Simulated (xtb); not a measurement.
The aim was a calculation of Br2Pb, charge -1, doublet, at a GFN2-xTB geometry (such geometries of metal compounds can be far from the true shape) (a state made from the parent by changing its charge; the spin is typed, not shown lowest) with GFN2-xTB with ALPB(water) run with xtb 6.7.1.

Here is a job for xtb.
```
$ xtb mol.xyz --gfn 2 --chrg -1 --uhf 1 --alpb water --json

# file mol.xyz
3

Pb    0.00230907    0.00052480    0.72009891
Br    1.27870100   -1.88230304   -0.84628204
Br   -1,28411083    1.88107350   -0.84080683
```

What the program printed (banner, timings and long lists left out):

```
   ID    Z sym.   atoms
    1   82 Pb     1
    2   35 Br     2, 3

           -------------------------------------------------
          |                Calculation Setup                |
           -------------------------------------------------

           -------------------------------------------------
          |                 G F N 2 - x T B                 |
           -------------------------------------------------

      * Solvation model:               ALPB
        Solvent                        water
        Parameter file                 internal GFN2-xTB/ALPB
        Dielectric constant                8.0200E+01
        Reference state                gsolv [1 M gas/solution]
        Free energy shift                  1.0808E-03 Eh       6.7819E-01 kcal/mol
        Temperature                        2.9815E+02 K
        Density                            1.0000E+00 kg/L
        Solvent mass                       1.8000E+01 g/mol
        Interaction kernel             P16
        Born radius scaling (c1)           1.4744E+00
        Born radii integrator          GBOBC
        Born offset                        0.0000E+00 a0       0.0000E+00 AA
        H-bond correction              true
        Ion screening                  false
        Surface tension                    1.0000E-05 Eh       1.5569E+01 dyn/cm
        Grid points                               230 per atom

          ...................................................
          :                      SETUP                      :
          :.................................................:
          :  # basis functions                  24          :
          :  # atomic orbitals                  22          :
          :  # shells                            8          :
          :  # electrons                        19          :
          :  max. iterations                   250          :
          :  Hamiltonian                  GFN2-xTB          :
          :  restarted?                      false          :
          :  GBSA solvation                   true          :
          :  PC potential                    false          :
          :  electronic temp.          300.0000000     K    :
          :  accuracy                    1.0000000          :
          :  -> integral cutoff          0.2500000E+02      :
          :  -> integral neglect         0.1000000E-07      :
          :  -> SCF convergence          0.1000000E-05 Eh   :
[...]
         :: total energy             -10.897708928670 Eh    ::
[...]
        17                          0.1033872               2.8133
        18                          0.1033982               2.8136
        19                          0.1110821               3.0227
        20                          0.1222270               3.3260
        21                          0.2060119               5.6059
        22                          0.2473645               6.7311
      -------------------------------------------------------------
                  HL-Gap            0.1023842 Eh            2.7860 eV
             Fermi-level           -0.2491656 Eh           -6.7801 eV

     #   Z          covCN         q      C6AA      α(0)
     1  82 Pb       1.713     0.335   435.370    43.572
     2  35 Br       0.842    -0.695   205.151    23.093
     3  35 Br       0.871    -0.640   203.509    23.001

 Mol. C6AA /au·bohr⁶  :       2420.850626
 Mol. C8AA /au·bohr⁸  :     237479.998204
 Mol. α(0) /au        :         89.666016

Wiberg/Mayer (AO) data.
largest (>0.10) Wiberg bond orders for each atom

 ---------------------------------------------------------------------------
     #   Z sym  total        # sym  WBO       # sym  WBO       # sym  WBO
 ---------------------------------------------------------------------------
     1  82 Pb   1.133 --     3 Br   0.611     2 Br   0.521
     2  35 Br   0.537 --     1 Pb   0.521
     3  35 Br   0.627 --     1 Pb   0.611
 ---------------------------------------------------------------------------

Topologies differ in total number of bonds
Writing topology from bond orders to xtbtopo.mol

molecular dipole:
                 x           y           z       tot (Debye)
 q only:       -0.469       0.198       2.584
   full:       -0.405      -0.010       3.291       8.428
molecular quadrupole (traceless):
                xx          xy          yy          xz          yz          zz
 q only:        3.483      15.410     -12.323       1.150      -0.508       8.840
  q+dip:        5.459      22.897     -18.470       0.738       0.717      13.011
   full:        3.107      19.970     -17.746       0.413       0.422      14.639

           -------------------------------------------------
          | TOTAL ENERGY              -10.897708928670 Eh   |
          | GRADIENT NORM               0.025642630293 Eh/α |
          | HOMO-LUMO GAP               2.786014580386 eV   |
           -------------------------------------------------

normal termination of xtb
```

### Question
Diagnose this run.

### Answer
A coordinate of atom 3 has a decimal comma. The run ends without an error, but with the wrong result: -10.89771 Eh against -10.89986 Eh for the correct input (1.35 kcal/mol). Signs: gap 2.79 eV in place of 2.44 eV; gradient norm 0.026 Eh/bohr in place of 0.007 Eh/bohr. Mend: use a decimal point.
```diff
-Br   -1,28411083    1.88107350   -0.84080683
+Br    -1.28411083     1.88107350    -0.84080683
```
